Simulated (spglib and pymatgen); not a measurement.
Space group I4/mmm (No. 139); a = b = 3.945 Å, c = 9.498 Å, α = β = γ = 90.00°

| atom | site | symmetry | x | y | z |
|---|---|---|---|---|---|
| Y | 2a | 4/mmm | 0.0000 | 0.0000 | 0.0000 |
| Si | 4e | 4mm | 0.0000 | 0.0000 | 0.3722 |
| Ni | 4d | -4m2 | 0.0000 | 0.5000 | 0.2500 |

Q: List all atoms of the conventional cell.

A: 10 atoms, in fractional coordinates:

| atom | x | y | z |
|---|---|---|---|
| Y | 0.0000 | 0.0000 | 0.0000 |
| Y | 0.5000 | 0.5000 | 0.5000 |
| Si | 0.0000 | 0.0000 | 0.3722 |
| Si | 0.0000 | 0.0000 | 0.6278 |
| Si | 0.5000 | 0.5000 | 0.1278 |
| Si | 0.5000 | 0.5000 | 0.8722 |
| Ni | 0.0000 | 0.5000 | 0.2500 |
| Ni | 0.0000 | 0.5000 | 0.7500 |
| Ni | 0.5000 | 0.0000 | 0.2500 |
| Ni | 0.5000 | 0.0000 | 0.7500 |

Structure: Materials Project mp-5176, relaxed with DFT. Worked out with spglib and pymatgen to 0.01 Å.
